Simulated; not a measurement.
Job for the program: R-PBE0/def2-TZVPPD on CH2O (SMILES C=O) with ghost functions, monomers drawn apart or pushed together. Files ending in .json are basis or fitting sets from the Basis Set Exchange.

Input for the program:
```yaml
crystal:
  periodic: [false, false, false]
  atoms:
    - {symbol: C, position_ang: [0.00005717, 0.24875205, -0.40850760]}
    - {symbol: O, position_ang: [0.36276737, 1.05362827, 0.40490055]}
    - {symbol: H, position_ang: [-0.20543966, -0.80291431, -0.13468007]}
    - {symbol: H, position_ang: [-0.14662898, 0.51995228, -1.47122745]}
basis:
  gaussian:
    orbitals: def2-TZVPPD.json
    ghost_atoms:
      - {symbol: As, position_ang: [0.41397300, -0.64277244, 2.77696655]}
      - {symbol: H, position_ang: [1.75639499, 0.07086069, 2.84049216]}
      - {symbol: H, position_ang: [0.55903072, -1.18407131, 4.19847633]}
      - {symbol: H, position_ang: [-0.34251592, 0.58909571, 3.25194893]}
hamiltonian:
  xc: {name: PBE0}
scf: {lower_state_search: off}
```

Program output:

```
WARN dft: RAYON_NUM_THREADS=1 ignored (pool sized by the plan → 1); use --threads N
Functional definition: PBE0
these checks for a lower state are left out or cut short: stability, starts, cluster_reference, orbital_swaps, neighbouring_geometries, increment
integrals: 0.11 GiB planned
1031 factors; their error is unknown
mean field: 0.99 GiB planned
mean field evaluation 1: about -3110.7146 eV, gradient 4.0e1 eV
mean field evaluation 2: about -3104.9862 eV, gradient 6.9e1 eV
mean field evaluation 4: about -3113.5209 eV, gradient 2.0e0 eV
mean field evaluation 8: about -3113.5304 eV, gradient 4.6e-2 eV
mean field -3113.53042060 eV, -114.4201325305 hartree, gradient 1.9e-6 eV, S^2 0.000000; 0 other end points of the search recorded, 0 dependent functions left out
reference -3113.53044996 eV, -114.4201336091 hartree; 8, 8 occupied and 208, 208 virtual orbitals, 1031 factors
Total energy: -3113.53044996 eV, -114.4201336091 hartree
Checks for a lower state left out: stability, starts, cluster_reference, orbital_swaps, neighbouring_geometries, increment
```

The calculation finished and met its thresholds.

Cost: roughly 2.4 core-seconds.
